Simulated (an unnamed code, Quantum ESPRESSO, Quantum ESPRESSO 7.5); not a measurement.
# 1T-TiSeTe, 1 layer: biaxial strain by an ASE script

Wanted: deformation of the bands of 1T-TiSeTe, 1 layer, driven from Python.

Main program and level: Quantum ESPRESSO 7.5; plane-wave DFT, PBE, GBRV ultrasoft pseudopotentials (geometry by the unnamed code with PAW datasets; geometry under PBE).

This is a report of a sequence of runs, with most program output left out.

## (1) Set-up

The cell holds 3 atoms: 1 Te, 1 Ti and 1 Se. Cell: a = 3.645 Å, b = 3.645 Å, c = 18.534 Å, α = 90.0°, β = 90.0°, γ = 120.0°. It derives from TiSeTe. Vacuum lies along c.

This sheet is a model structure: its symmetry is held, and its stability is not tested here.

## (2) Geometry from the unnamed code

The geometry comes first, from a plane-wave PAW code, so that the later runs on this slab share one structure.

Input file input.yaml:

```yaml
crystal:
  lattice:
    - [3.645, 0.0, 0.0]
    - [-1.8225, 3.1566625968, 0.0]
    - [0.0, 0.0, 18.5340096703]
  atoms:
    - { symbol: Te, position: [0.6666666667, 0.3333333333, 0.4046614917] }
    - { symbol: Ti, position: [0.0, 0.0, 0.5075573247] }
    - { symbol: Se, position: [0.3333333333, 0.6666666667, 0.5953385083] }
kpoints:
  mp_grid: { grid: [12, 12, 1] }
hamiltonian:
  xc: pbe
scf:
  occupations: { method: fermi_dirac, width: 0.05 }
  convergence: { dr2_threshold: 1.0e-08 }
efield:
  axis: 3
  dipole_correction: true
  ramp_position: 0.97
  ramp_width: 0.04
relax:
  f_tol: 0.01
  cell: { fix: [c, alpha, beta] }
output:
  write_potential: true
  write_density: true
  volumetric_format: npy
```

On the command line:

```
> dft run input.yaml --threads 2 --pin off --max-ram 4096MiB --backend cpu --events-out ev --progress --plain --runs-dir out
```

Wall time 21 s (2 threads of Arm Neoverse V2, shared host); peak memory 0.5 GiB.

The steps of the relaxation:

| step | energy less that of the first step (eV) | largest force component (eV/Å) | pressure (GPa) | volume (Å³) |
| --- | --- | --- | --- | --- |
| 1 | 0.0000 | 1.4734 | -1.67 | 213.25 |
| 2 | -0.1561 | 0.4763 | 0.69 | 212.20 |
| 3 | -0.1725 | 0.0583 | -0.06 | 214.08 |
| 4 | -0.1728 | 0.0049 | 0.00 | 213.75 |
| 5* | -0.1728 | 0.0049 | 0.00 | 213.75 |

Relaxation steps marked * repeat the geometry before them on a plane-wave basis chosen anew for their cell, so energy and pressure can jump there.

| cell as run | before | after | change |
| --- | --- | --- | --- |
| a (Å) | 3.645 | 3.649 | +0.1 % |
| b (Å) | 3.645 | 3.649 | +0.1 % |

The atoms that moved most (Å, along periodic axes as changes of fractional coordinates times the final cell, across vacuum about the mean position):

| atom | dx | dy | dz | length |
| --- | --- | --- | --- | --- |
| Se3 | 0.000 | 0.000 | -0.156 | 0.156 |
| Te1 | 0.000 | 0.000 | 0.104 | 0.104 |
| Ti2 | 0.000 | 0.000 | 0.052 | 0.052 |

The relaxed structure:

```xyz
3
Lattice="3.6493 0.0000 0.0000 -1.8246 3.1604 0.0000 0.0000 0.0000 18.5340" Properties=species:S:1:pos:R:3
Te    1.8246    1.0535    7.6038
Ti    0.0000    0.0000    9.4590
Se    0.0000    2.1069   10.8783
```

Read from the output:

| Quantity | Value |
| --- | --- |
| free energy | -14951.4720 eV |
| energy at zero smearing | -14951.4672 eV |
| smearing term TS | 0.009690 eV |
| Fermi energy | 0.1886 eV |
| symmetry operations | 6 |
| work function of the upper face | 5.014 eV |
| work function of the lower face | 4.818 eV |
| dipole along the normal | -0.01249 e·Å |

## (3) The script

Under ESM bc1 levels count from the vacuum, or from the mean of the two vacuum levels where the sheet has a dipole, so band edges at unlike strains can be compared.

Level of this step: plane-wave DFT, PBE, GBRV ultrasoft pseudopotentials (Quantum ESPRESSO 7.5).

Input file run.py:

```python
import json
import numpy as np
from ase import Atoms
from ase.calculators.espresso import Espresso, EspressoProfile

profile = EspressoProfile(command='mpirun -n 2 pw.x -nk 2', pseudo_dir='../pseudo')
pseudopotentials = {'Se': 'se_pbe_v1.uspp.F.UPF', 'Te': 'te_pbe_v1.uspp.F.UPF', 'Ti': 'ti_pbe_v1.4.uspp.F.UPF'}
system = {'ecutwfc': 40, 'ecutrho': 200, 'occupations': 'smearing', 'smearing': 'fd', 'degauss': 0.002}


def calculator(name, kpts, **extra):
    data = dict(control=dict(tprnfor=True, verbosity='high', disk_io='none'),
                system=system | extra,
                electrons=dict(conv_thr=1e-09, mixing_beta=0.4, mixing_mode='plain',
                               electron_maxstep=100))
    return Espresso(profile=profile, directory=name, pseudopotentials=pseudopotentials, kpts=kpts, input_data=data)


def centre(atoms):
    z = atoms.positions[:, 2]
    atoms.positions[:, 2] -= (z.max() + z.min()) / 2  # ESM wants the slab about z = 0
    return atoms

sheet = Atoms(
    ['Te', 'Ti', 'Se'],
    scaled_positions=[
        [0.6666666667, 0.3333333333, 0.4102627143],
        [0.0000000000, 0.0000000000, 0.5103591070],
        [0.3333333333, 0.6666666667, 0.5869355034]],
    cell=[
        [3.649275845531, 0.000000000000, 0.000000000000],
        [-1.824637922766, 3.160365587647, 0.000000000000],
        [0.000000000000, 0.000000000000, 18.534009670300]],
    pbc=True)

rows = []
for strain in [-0.03, -0.015, 0.0, 0.015, 0.03]:
    atoms = sheet.copy()
    atoms.set_cell(sheet.cell.array * [[1 + strain], [1 + strain], [1]], scale_atoms=True)
    atoms = centre(atoms)
    atoms.calc = calculator(f's{strain:+.3f}', (12, 12, 1), assume_isolated='esm', esm_bc='bc1', nbnd=16)
    energy = atoms.get_potential_energy()
    levels = np.array([atoms.calc.get_eigenvalues(kpt=i) for i in range(len(atoms.calc.get_ibz_k_points()))])
    top, bottom = levels[:, 11].max(), levels[:, 12].min()
    direct = (levels[:, 12] - levels[:, 11]).min()
    rows.append([strain, energy, top, bottom, direct])
    print(f'strain {strain:+.3f}: E = {energy:.5f} eV, valence top {top:.3f}, conduction bottom {bottom:.3f}, '
          f'gap {bottom - top:.3f}, least direct gap {direct:.3f} eV')

x, energy, top, bottom, direct = np.array(rows).T
area = np.linalg.norm(np.cross(*sheet.cell[:2]))
stiffness = np.polyfit(x, energy, 2)[0] / area * 16.0218  # C11 + C12, heights clamped
print(f'valence and conduction edges move by {np.polyfit(x, top, 1)[0]:.2f} and {np.polyfit(x, bottom, 1)[0]:.2f} eV per unit biaxial strain')
print(f'C11 + C12 with clamped heights: {stiffness:.1f} N/m')
json.dump(dict(rows=rows, stiffness=stiffness), open('result.json', 'w'))
```

On the command line:

```
> OMP_NUM_THREADS=1 python run.py
```

This step gave:

```
biaxial stiffness : 102.1 N/m
```

The band edge from the vacuum level by biaxial strain:

| biaxial strain (%) | valence top (eV) | conduction bottom (eV) |
| --- | --- | --- |
| -3.00 | -4.37 | -4.93 |
| -1.50 | -4.47 | -4.95 |
| 0.00 | -4.56 | -4.97 |
| 1.50 | -4.65 | -4.99 |
| 3.00 | -4.74 | -5.02 |

Gap against biaxial strain:

| biaxial strain (%) | on the mesh (eV) | least direct (eV) |
| --- | --- | --- |
| -3.00 | -0.556 | 0.348 |
| -1.50 | -0.476 | 0.400 |
| 0.00 | -0.404 | 0.440 |
| 1.50 | -0.339 | 0.465 |
| 3.00 | -0.281 | 0.413 |

The energy over the lowest by biaxial strain:

| biaxial strain (%) | energy over the lowest (meV) |
| --- | --- |
| -3.00 | 72.3 |
| -1.50 | 17.7 |
| 0.00 | 0 |
| 1.50 | 15.5 |
| 3.00 | 60.0 |

## (4) Running the series: LDA, GBRV ultrasoft

Level of this step: plane-wave DFT, LDA, GBRV ultrasoft pseudopotentials (Quantum ESPRESSO 7.5).

run.py is the input of step 3 with these lines changed:

```diff
@@ -6,3 +6,3 @@
 profile = EspressoProfile(command='mpirun -n 2 pw.x -nk 2', pseudo_dir='../pseudo')
-pseudopotentials = {'Se': 'se_pbe_v1.uspp.F.UPF', 'Te': 'te_pbe_v1.uspp.F.UPF', 'Ti': 'ti_pbe_v1.4.uspp.F.UPF'}
+pseudopotentials = {'Se': 'se_lda_v1.uspp.F.UPF', 'Te': 'te_lda_v1.uspp.F.UPF', 'Ti': 'ti_lda_v1.4.uspp.F.UPF'}
 system = {'ecutwfc': 40, 'ecutrho': 200, 'occupations': 'smearing', 'smearing': 'fd', 'degauss': 0.002}
```

On the command line:

```
> OMP_NUM_THREADS=1 python run.py
```

This step gave:

* biaxial stiffness: 93.77 N/m

Band edge from the vacuum level against biaxial strain:

| biaxial strain (%) | valence top (eV) | conduction bottom (eV) |
| --- | --- | --- |
| -3.00 | -4.66 | -5.22 |
| -1.50 | -4.76 | -5.24 |
| 0.00 | -4.85 | -5.26 |
| 1.50 | -4.94 | -5.28 |
| 3.00 | -5.02 | -5.31 |

The gap by biaxial strain:

| biaxial strain (%) | on the mesh (eV) | least direct (eV) |
| --- | --- | --- |
| -3.00 | -0.556 | 0.335 |
| -1.50 | -0.477 | 0.386 |
| 0.00 | -0.406 | 0.425 |
| 1.50 | -0.343 | 0.451 |
| 3.00 | -0.286 | 0.449 |

The energy over the lowest by biaxial strain:

| biaxial strain (%) | energy over the lowest (meV) |
| --- | --- |
| -3.00 | 0 |
| -1.50 | 22.3 |
| 0.00 | 78.2 |
| 1.50 | 165 |
| 3.00 | 278 |

## (5) Running the series, with ecutwfc = 10

Another try, with an input changed as a hurried user might.

Level of this step: plane-wave DFT, PBE, GBRV ultrasoft pseudopotentials (Quantum ESPRESSO 7.5).

run.py is the input of step 3 with these lines changed:

```diff
@@ -7,3 +7,3 @@
 pseudopotentials = {'Se': 'se_pbe_v1.uspp.F.UPF', 'Te': 'te_pbe_v1.uspp.F.UPF', 'Ti': 'ti_pbe_v1.4.uspp.F.UPF'}
-system = {'ecutwfc': 40, 'ecutrho': 200, 'occupations': 'smearing', 'smearing': 'fd', 'degauss': 0.002}
+system = {'ecutwfc': 10, 'ecutrho': 200, 'occupations': 'smearing', 'smearing': 'fd', 'degauss': 0.002}
 
@@ -14,3 +14,3 @@
                 electrons=dict(conv_thr=1e-09, mixing_beta=0.4, mixing_mode='plain',
-                               electron_maxstep=100))
+                               electron_maxstep=60))
     return Espresso(profile=profile, directory=name, pseudopotentials=pseudopotentials, kpts=kpts, input_data=data)
@@ -36,3 +36,3 @@
 rows = []
-for strain in [-0.03, -0.015, 0.0, 0.015, 0.03]:
+for strain in [-0.03, -0.015, 0.0]:
     atoms = sheet.copy()
```

On the command line:

```
> OMP_NUM_THREADS=1 python run.py
```

The run finished, but its numbers are not taken as the system's. The fault: a cutoff far too low.

Beside the run it was changed from:

| quantity | this run | unchanged run | difference |
| --- | --- | --- | --- |
| biaxial stiffness (N/m) | -255.8 | 102.1 | -358 |
| SCF iterations | 56 | 179 |  |

The changed run covers the first three points of the series alone, which enters its fits.

The physical values in this table move by up to 3.5e+02 %.

## (6) By hand

Under equal strain ε in the plane, E = A (C11 + C12) ε². From the points at ±1.5 %: d²E/dε² = (17.69 + 15.54 − 2 × 0.00) meV / 0.015² = 148 eV, and 148/(2 × 11.533 Å²) × 16.02 = 103 N/m.

## (7) Summary of results

```json
{
  "C11 + C12, heights clamped, PBE, GBRV ultrasoft": "102 N/m",
  "C11 + C12, heights clamped, LDA, GBRV ultrasoft": "94 N/m"
}
```

In words: The sheet's biaxial stiffness comes to 102 N/m (PBE, GBRV ultrasoft). The bands overlap at every strain: the sheet is a metal, and edges by band count are no gaps. Heights are clamped under strain, which makes a sheet with several atomic planes too stiff. Zero strain is the PBE cell; under LDA the energy is lowest at or beyond the end of the range, so its stiffness is taken away from its own minimum. Semilocal gaps are too small. The sheet carries a dipole, so the two faces have unlike vacuum levels and the zero lies between them. Spin-orbit coupling is left out; depending on the atoms that carry the levels of interest, it can split and shift them by tens to hundreds of meV.

[Logs are printed without paths, hosts, clocks, repeated set-up lines and the standing remarks that a program may print on its own settings, such as how far it seeks lower states.]

[Hosts, paths, dates, database ids (printed as entryN), source tags and the programs' standing remarks are cut or masked in the printed files.]

[Maps of the electrostatic potential energy from the unnamed code leave out the sawtooth potential of an applied field or a dipole correction, so their vacuum need not be flat; planar profiles and work functions include it.]
